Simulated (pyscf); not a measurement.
A first-order saddle from PySCF, ωB97X-D3(BJ)/def2-SVP:

```xyz
8

C     -1.3367    -0.6436    -0.2143
Al     0.1282     0.9819    -0.6805
H     -0.5011    -1.3173    -0.4757
H     -2.1450    -0.7163    -0.9514
H     -1.6771    -0.8614     0.8046
H     -1.3465     0.8598     0.0282
H      1.3814     0.8054     0.2688
H      0.1382     1.1247    -2.2554
```
Charge 0, spin multiplicity 2.

Surface: doublet, charge 0. Lowest wavenumbers (cm⁻¹): 1227i, 37, 371, 383, 532.

Problem. Which two sides does it connect, and which bonds change?

Solution. methane (CH₄) + AlH₂• ⇌ methyl (CH₃•) + alane (AlH₃), a hydrogen abstraction read from left to right: C–H broken and Al–H formed. At CCSD(T)/def2-TZVPP + ΔMP2(QZVPP) it lies +23.8 kcal/mol from the left side and +0.2 kcal/mol from the right (each side as separated species at their lowest minima found). On the product side the descent ends in a bound adduct, 10.3 kcal/mol under the separated species and 8.4 kcal/mol under the saddle at ωB97X-D3(BJ)/def2-TZVP. At the saddle there is also a short Al–C contact that neither side keeps. At ωB97X-D3(BJ) the barrier from the zero used here is 21.2 kcal/mol. This is the saddle that the search found; another between the same sides may lie lower. The angle at the transferred H is 90°: a side-on saddle, likely not the lowest. The CCSD(T) − MP2 part came from the unnamed code, without density fitting, on the same reference.
